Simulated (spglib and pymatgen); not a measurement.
Space group P4/mmm (No. 123); a = b = 3.360 Å, c = 9.435 Å, α = β = γ = 90.00°

| atom | site | symmetry | x | y | z |
|---|---|---|---|---|---|
| Ca | 1a | 4/mmm | 0.0000 | 0.0000 | 0.0000 |
| Cd | 2h | 4mm | 0.5000 | 0.5000 | 0.2525 |
| Cd | 1b | 4/mmm | 0.0000 | 0.0000 | 0.5000 |
| O | 2g | 4mm | 0.0000 | 0.0000 | 0.2517 |
| O | 1c | 4/mmm | 0.5000 | 0.5000 | 0.0000 |
| O | 1d | 4/mmm | 0.5000 | 0.5000 | 0.5000 |

All O atoms are moved by 0.15 Å along [110], the rest is kept.

**Question.** What space group results, and how do the sites split?

**Answer.** Orthorhombic, point group mm2 (order 4, from 16), Pearson symbol oS16. (No energy is implied.) Sites in one of the equivalent settings:

Space group Amm2 (No. 38); a = 9.435 Å, b = c = 4.752 Å, α = β = γ = 90.00°

```tsv
atom	site	symmetry	x	y	z
Ca	2a	mm2	0.0000	0.0000	0.0000
Cd	4c	.m.	0.2525	0.0000	0.5000
Cd	2b	mm2	0.5000	0.5000	0.5000
O	4c	.m.	0.2517	0.0000	0.0316
O	2a	mm2	0.0000	0.0000	0.5316
O	2b	mm2	0.5000	0.5000	0.0316
```

Coordinates from mp-1227236 of the Materials Project (computed, not measured). Analysis: spglib and pymatgen, 0.01 Å.
